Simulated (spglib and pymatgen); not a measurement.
```
CELL_PARAMETERS angstrom
      5.28881     0.00000     0.00000
      0.00000     5.28881     0.00000
      0.00000     0.00000     5.28881
ATOMIC_POSITIONS crystal
  Ca 0.50000 0.50000 0.00000
  Ca 0.00000 0.50000 0.50000
  Ca 0.50000 0.00000 0.50000
  Mg 0.00000 0.00000 0.00000
```

Compute the reciprocal basis b1, b2, b3 (a_i·b_j = 2π δ_ij).

rows in 1/Å:
```
1.1880  0.0000  0.0000
0.0000  1.1880  0.0000
0.0000  0.0000  1.1880
```

Zone volume 1.677 Å⁻³.

How many irreducible k-points remain of a Γ-centred 4×4×4 mesh, with time reversal?

10 of 64.

Structure: Materials Project mp-1094857, relaxed with DFT. (spglib and pymatgen; tolerance 0.01 Å.)
